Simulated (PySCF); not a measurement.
Gas-phase reaction: 3 CH₃NH₂ = 3 NH₂ + 5 H + C₃H₄ (propyne)

Method: PySCF energies plus ideal-gas RRHO corrections (1 bar). † marks an energy on the PBE0/def2-TZVP geometry and frequencies; other levels use their own. CCSD(T) freezes the core. 6-31G* has spherical d functions here. Open shells (unrestricted): NH₂ (multiplicity 2), H (multiplicity 2); the rest are closed-shell singlets. CCSD(T) isn't extrapolated to the basis-set limit; its ΔH°(298 K) is 1825.8 kJ in def2-SVP and 1865.5 kJ in def2-TZVPP. The harmonic model lacks anharmonicity and excited electronic states, which grow with temperature; levels with a mode under 35 cm⁻¹ are left out. Internal rotation in CH₃NH₂ is treated as a harmonic vibration of one conformer, which makes the entropy rough.

| level | ΔE electronic, kJ | ΔH°(298 K), kJ | ΔS°(298 K), J/K | ΔG°(1600 K), kJ |
|---|---|---|---|---|
| CCSD(T)/def2-SVP† | 1995 | 1826 | 683 | 632 |
| HF/6-31G* | 1580 | 1396 | 684 | 193 |
| M06-2X/def2-TZVP† | 2067 | 1898 | 683 | 704 |
| PBE0/def2-QZVP† | 2039 | 1870 | 683 | 676 |
| PBE0/def2-SVP† | 2066 | 1897 | 683 | 703 |
| PBE0/def2-TZVP | 2037 | 1867 | 683 | 674 |
ΔH° is lowest at HF/6-31G* and highest at M06-2X/def2-TZVP†. No reference value is set beside these.
